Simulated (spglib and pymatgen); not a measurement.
# BaTm2ZnO5 structure problem

The cell below is in an arbitrary setting: basis, origin, orientation and order of atoms are not standard.

```
BaTm2ZnO5
1.0
   11.72966     1.41939    -7.85411
   -6.11373    -8.51341     8.60450
   -9.29162    -6.91698     4.14701
Ba O Tm Zn
4 20 8 4
Direct
  0.24977   0.56029   0.26402
  0.90613   0.56029   0.42038
  0.74977   0.06029   0.96782
  0.40613   0.06029   0.12418
  0.96677   0.30907   0.10961
  0.48927   0.31073   0.28873
  0.98927   0.81073   0.92123
  0.16663   0.81073   0.59859
  0.46677   0.80907   0.05867
  0.16663   0.30985   0.09947
  0.46677   0.31151   0.55623
  0.68913   0.31151   0.27859
  0.24871   0.06029   0.76318
  0.48927   0.80985   0.78961
  0.18913   0.30907   0.83197
  0.40719   0.56029   0.62502
  0.66663   0.80985   0.46697
  0.90719   0.06029   0.92166
  0.18913   0.81151   0.32953
  0.68913   0.80907   0.78103
  0.96677   0.81151   0.60717
  0.98927   0.30985   0.42211
  0.66663   0.31073   0.96609
  0.74871   0.56029   0.46654
  0.20851   0.06029   0.53285
  0.44739   0.56029   0.85535
  0.92741   0.06029   0.46923
  0.42741   0.56029   0.11789
  0.94739   0.06029   0.77173
  0.72849   0.56029   0.91897
  0.22849   0.06029   0.27031
  0.70851   0.56029   0.61647
  0.63647   0.06029   0.60236
  0.51943   0.06029   0.98532
  0.01943   0.56029   0.78584
  0.13647   0.56029   0.40288
```

### Question
Reduce this cell to its standard setting and name the space group.

### Answer
Orthorhombic, point group mmm, Pearson symbol oP36; the primitive cell holds 36 atoms. Sites, in one of the equivalent choices of origin:

Space group Pnma (No. 62); a = 12.3035 Å, b = 5.7024 Å, c = 7.0647 Å, α = β = γ = 90.00°

```json
[
 {"atom": "Ba", "site": "4c", "symmetry": ".m.", "x": "0.1019", "y": "0.7500", "z": "0.0782"},
 {"atom": "Tm", "site": "4c", "symmetry": ".m.", "x": "0.0743", "y": "0.2500", "z": "0.4005"},
 {"atom": "Tm", "site": "4c", "symmetry": ".m.", "x": "0.2918", "y": "0.2500", "z": "0.1194"},
 {"atom": "Zn", "site": "4c", "symmetry": ".m.", "x": "0.1503", "y": "0.2500", "z": "0.8085"},
 {"atom": "O", "site": "4c", "symmetry": ".m.", "x": "0.1017", "y": "0.2500", "z": "0.0792"},
 {"atom": "O", "site": "8d", "symmetry": "1", "x": "0.2245", "y": "0.0012", "z": "0.3612"},
 {"atom": "O", "site": "8d", "symmetry": "1", "x": "0.4337", "y": "0.0004", "z": "0.1613"}
]
```

The structure is the DFT-relaxed one (GGA, GGA+U or r2SCAN) of Materials Project entry mp-6250. (spglib and pymatgen; tolerance 0.01 Å.)
